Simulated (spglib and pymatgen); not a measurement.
Total pair distribution g(r) of the ideal crystal, all pairs weighted alike, broadened by a Gaussian of σ = 0.08 Å:

(r (Å), g(r)): (2.1, 0.00); (2.2, 0.09); (2.3, 1.44); (2.4, 4.99); (2.5, 3.82); (2.6, 0.76); (2.7, 0.86); (2.8, 1.87); (2.9, 1.17); (3.0, 0.64); (3.1, 1.87); (3.2, 1.67); (3.3, 0.35); (3.4, 0.02); (3.5, 0.00); (3.6, 0.00); (3.7, 0.00); (3.8, 0.06); (3.9, 0.44); (4.0, 0.76); (4.1, 1.29); (4.2, 2.74); (4.3, 1.83); (4.4, 0.34); (4.5, 0.31); (4.6, 1.40); (4.7, 2.08); (4.8, 2.35); (4.9, 2.37); (5.0, 0.88); (5.1, 0.10); (5.2, 0.05); (5.3, 0.40); (5.4, 1.04); (5.5, 1.23); (5.6, 0.79); (5.7, 0.68); (5.8, 0.69); (5.9, 0.33); (6.0, 0.20)

Pick the candidate that matches the pair distribution.
(A) HoAlNi4, Cmmm (No. 65), a = 4.9491 Å, b = 8.3236 Å, c = 3.9790 Å, α = β = γ = 90.00°
(B) HoNi4Au, F-43m (No. 216), a = b = c = 6.8856 Å, α = β = γ = 90.00°
(C) Ho2AlNi2, Immm (No. 71), a = 4.1510 Å, b = 5.3402 Å, c = 8.2053 Å, α = β = γ = 90.00°
(D) HoCdNi4, F-43m (No. 216), a = b = c = 6.9448 Å, α = β = γ = 90.00°

A, HoAlNi4, Cmmm (No. 65), a = 4.9491 Å, b = 8.3236 Å, c = 3.9790 Å, α = β = γ = 90.00°

Other candidates: HoNi4Au, DFT-relaxed, Materials Project mp-1077340; Ho2AlNi2, DFT-relaxed, Materials Project mp-1069801; HoCdNi4, DFT-relaxed, Materials Project mp-1077332.

Coordinates from mp-1223899 of the Materials Project (computed, not measured). Worked out with spglib and pymatgen to 0.01 Å.
